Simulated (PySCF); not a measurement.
Gas-phase reaction: 2 SnI₂ + 5 Cl₂ ⇌ 2 SnCl₃ + 4 ICl

Method: PySCF energies plus ideal-gas RRHO corrections (1 bar). † marks an energy on the PBE0/def2-TZVP geometry and frequencies; other levels use their own. MP2 freezes the core. Open shells (unrestricted): SnCl₃ (multiplicity 2); the rest are closed-shell singlets. B3LYP is the form with VWN-RPA correlation. I, Sn: scalar-relativistic def2 core potential, no spin-orbit coupling. SnCl₃: computed as isolated molecules; such fragments, hydroxides, amides, oligomers or adducts are transient or little studied in the gas. MP2 isn't extrapolated to the basis-set limit; its ΔH°(298 K) is -468.9 kJ in def2-SVP and -417.0 kJ in def2-TZVPP. The harmonic model lacks anharmonicity and excited electronic states, which grow with temperature; levels with a mode under 35 cm⁻¹ are left out. Soft modes under 120 cm⁻¹ make the harmonic entropy rough for SnI₂, SnCl₃.

| level | ΔE electronic, kJ | ΔH°(298 K), kJ | ΔS°(298 K), J/K | ΔG°(800 K), kJ |
|---|---|---|---|---|
| B3LYP/def2-TZVP† | -415 | -412 | -113 | -326 |
| MP2/def2-SVP† | -472 | -469 | -113 | -383 |
| PBE/def2-TZVP† | -398 | -396 | -113 | -310 |
| PBE0/def2-TZVP | -426 | -423 | -113 | -337 |
| LDA/def2-TZVP† | -400 | -398 | -113 | -312 |
| ωB97M-V/def2-TZVP† | -449 | -446 | -113 | -360 |
ΔH° is lowest at MP2/def2-SVP† and highest at PBE/def2-TZVP†. No reference value is set beside these.
